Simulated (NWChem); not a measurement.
CH₃FSSe; SMILES S([Se]F)C

```xyz
7

Se     0.3774    -0.7821     0.1587
F     -1.1995    -1.5002    -0.3165
S      0.2549     1.2395    -0.6043
C     -0.6229     2.1840     0.7109
H     -1.6391     1.8056     0.8321
H     -0.6591     3.2226     0.3671
H     -0.0797     2.1297     1.6561
```
Atoms are numbered in this order, from 1.

Program: NWChem. All runs use the structure optimised with B3LYP/6-31G* (spherical d). Level B3LYP/def2-SVP: energy and gradient on several grids; changes count from the extra-fine grid, which is no exact limit either.

| grid | size of the energy change (μHa) | largest change of a gradient component (μHa/bohr) |
|---|---|---|
| xcoarse | 6000 | 1000 |
| coarse | 50 | 100 |
| medium | < 10 | < 30 |
| fine | < 10 | < 30 |
| xfine | < 10 | < 30 |
